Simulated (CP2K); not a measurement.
Band structure of CsGeI3 (P1, 5 atoms in the cell).

```
CELL_PARAMETERS angstrom
      6.06593     0.00000     0.00000
      0.18267     6.06318     0.00000
     -0.23272    -0.22581     6.11949
ATOMIC_POSITIONS crystal
  Cs 0.91097 0.90926 0.58999
  Ge 0.37135 0.37195 0.13359
  I  0.41248 0.41361 0.57870
  I  0.91929 0.40508 0.09373
  I  0.40991 0.92409 0.09200
```

Method of the run: PBEsol, GPW, DZVP-MOLOPT-SR-GTH basis, GTH-PBE potentials (GTH_POTENTIALS) run with CP2K.

Settings: CUTOFF = 500 Ry; REL_CUTOFF = 50 Ry; KPOINTS/SCHEME = MONKHORST-PACK 2 2 2; GAMMA_CENTERED = T; XC_FUNCTIONAL = PBE:PBESOL; Cs/BASIS_SET = DZVP-MOLOPT-SR-GTH; Cs/POTENTIAL = GTH-PBE-q9; Ge/BASIS_SET = DZVP-MOLOPT-SR-GTH; Ge/POTENTIAL = GTH-PBE-q4; I/BASIS_SET = DZVP-MOLOPT-SR-GTH; I/POTENTIAL = GTH-PBE-q7; METHOD = GPW; EPS_DEFAULT = 1e-10; EXTRAPOLATION = USE_GUESS.

The starting cell comes from a database of computed structures (which also holds hypothetical and non-ambient phases and stackings), without a prior relaxation at this level. Its atoms were displaced at random from the sites of space group no. 8. Spin-orbit coupling is off. Values carry the incompleteness of an atom-centred basis. The potentials were made for another functional than the one used.

Q: Predict the gap along the standard path and the places of the band edges.

A: The gap along the path is 0.89 eV, direct at L to within 0.01 eV. Another conduction valley lies within 0.1 eV, so the order of the valleys is not sure.

Levels in eV from the top of the valence band on the SCF mesh, bands 14 to 18:
| point | 14 | 15 | 16 | 17 | 18 |
|---|---|---|---|---|---|
| Γ | -1.49 | -1.41 | -1.40 | -1.38 | 2.82 |
| Y | -0.99 | -0.96 | -0.91 | -0.05 | 0.92 |
| F | -1.01 | -0.98 | -0.91 | -0.10 | 0.95 |
| L | -0.96 | -0.94 | -0.90 | 0.00 | 0.89 |
| Z | -1.77 | -1.69 | -1.49 | -1.15 | 1.83 |
| H | -0.97 | -0.95 | -0.90 | -0.03 | 0.91 |
| Y1 | -0.99 | -0.96 | -0.91 | -0.05 | 0.92 |
| X | -1.89 | -1.84 | -0.92 | -0.49 | 1.36 |

Higher empty bands are left out: an atom-centred basis made for the valence describes them poorly.
